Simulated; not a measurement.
Consider Cu vacancy in ScCu (Pm-3m), neutral cell. The step: a nearby Cu atom hops onto the vacant site; the atom moves 3.47 Å along (-1.06, 0.00, 0.00) of the unit cell; the moving atom starts with neighbours Cu at 3.05, 4 Cu at 3.26; 4 Sc at 2.77, 4 Sc at 2.87 Å and ends with Cu at 3.05, 4 Cu at 3.26; 4 Sc at 2.77, 4 Sc at 2.87 Å. A PBE band (plane-wave PAW, a 2×2×3 k-point mesh shifted by half a step, 36 host sites, 22 SCF runs with any check of the saddle's order, static, no finite-size correction) gives a forward barrier of 2.04 eV. The saddle point's order was not checked, and it lies on a symmetry element of the cell, where a band can be held. Forms of the defect that were not tried may lie lower.

Single points at the band's start and saddle point can refine it. Rough cost of one point, in units of the band's mean SCF on the same machine:

```csv
Level,Cost of one point
"PBE, a 3×3×5 k-point mesh shifted by half a step",about 3
"r2SCAN at 500 eV, a 2×2×3 k-point mesh shifted by half a step",about 2
```

Task: Which of these move the barrier by more than 0.1 eV, and how far does each move it?

Result: PBE, a 3×3×5 k-point mesh shifted by half a step: -0.02 eV; r2SCAN at 500 eV, a 2×2×3 k-point mesh shifted by half a step: +0.13 eV. Each functional is compared with PBE at the same k-points.

The program is a quantum-chemistry and plane-wave code.
